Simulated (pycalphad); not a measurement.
Source of the numbers: pycalphad with the COST 507 light-alloy database (1999); pressure 1 atm. These are 1990s assessments: newer ones move some temperatures and phases. Phase fractions are per mole of atoms.

### Question
Give the equilibrium state of Al-15.17Zn-21.34Sn (wt.%) at 500 K.

### Answer
fcc, fraction 0.919, with 16.4 Zn, 0.02 Sn wt.%; liquid, fraction 0.081, with 11.2 Zn, 88.3 Sn wt.%.

### Question
Give the equilibrium state of Al-15.17Zn-21.34Sn (wt.%) at 420 K.

### Answer
fcc, fraction 0.879, with 7.6 Zn, <0.01 Sn wt.%; bct (Sn), fraction 0.065, with 0.25 Zn, 99.68 Sn wt.%; hcp (Zn), fraction 0.055, with 99.85 Zn, 0.03 Sn wt.%.
